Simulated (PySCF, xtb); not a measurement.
Br3Si, SMILES Br[Si](Br)Br, multiplicity 2.

Geometry optimised at B3LYP-D3(BJ)/def2-SVP. The isomer is the one that the SMILES or the coordinates give; other isomers of the formula were not compared.

The numbers are results of C-PCM-B3LYP/def2-SVP in PySCF 2.14.0, not measurements.

The values are the electrostatic part of the solvation free energy, E(continuum) − E(gas) at the gas-phase geometry, in a cavity of scaled van der Waals radii (PySCF's table); cavitation and dispersion terms are not included. The dipole moment in vacuum is 0.55 D.

Computed values in water (ε = 78.36), dimethylsulfoxide (ε = 46.83), diethylether (ε = 4.24):
```json
[
 {"solvent": "water", "ε": "78.36", "ΔG(elec) (kcal/mol)": "-0.9", "dipole (D)": "0.78"},
 {"solvent": "dimethylsulfoxide", "ε": "46.83", "ΔG(elec) (kcal/mol)": "-0.9", "dipole (D)": "0.77"},
 {"solvent": "diethylether", "ε": "4.24", "ΔG(elec) (kcal/mol)": "-0.7", "dipole (D)": "0.71"}
]
```

For comparison, GFN2-xTB/ALPB(water) (xtb, at the GFN2-xTB geometry, all terms of that model) gives 0.7 kcal/mol.
